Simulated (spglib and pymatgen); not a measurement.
Simulated powder pattern, Co Kα, λ = 1.79026 Å (kinematic, ideal powder, no thermal factors, no anomalous dispersion; the 14 strongest lines at most, above 1 %, up to 2θ = 90°):

```tsv
2θ (°)	I/Imax (%)
16.73	32
19.05	30
25.07	37
25.58	52
26.98	100
27.32	33
31.07	87
32.01	27
32.71	46
34.11	50
34.56	29
37.23	34
38.39	88
48.54	28
```

Q: Pick the candidate that matches the pattern.
A. Cs3HgCl5, Pnma (No. 62), a = 8.9117 Å, b = 10.8887 Å, c = 13.6119 Å, α = β = γ = 90.00°
B. CsTlCl3, Fm-3m (No. 225), a = b = c = 11.1716 Å, α = β = γ = 90.00°
C. CsLi2Cl3, Immm (No. 71), a = 4.5484 Å, b = 5.1947 Å, c = 12.2972 Å, α = β = γ = 90.00°
D. CsPbCl3, R32, hexagonal axes (No. 155), a = b = 8.0063 Å, c = 9.8867 Å, α = β = 90.00°, γ = 120.00°

A: A, Cs3HgCl5, Pnma (No. 62), a = 8.9117 Å, b = 10.8887 Å, c = 13.6119 Å, α = β = γ = 90.00°

Other candidates: CsPbCl3, DFT-relaxed, Materials Project mp-675022; CsLi2Cl3, DFT-relaxed, Materials Project mp-569117; CsTlCl3, DFT-relaxed, Materials Project mp-1112176.

The structure is the DFT-relaxed one (GGA, GGA+U or r2SCAN) of Materials Project entry mp-27354. By spglib and pymatgen, symprec 0.01 Å.
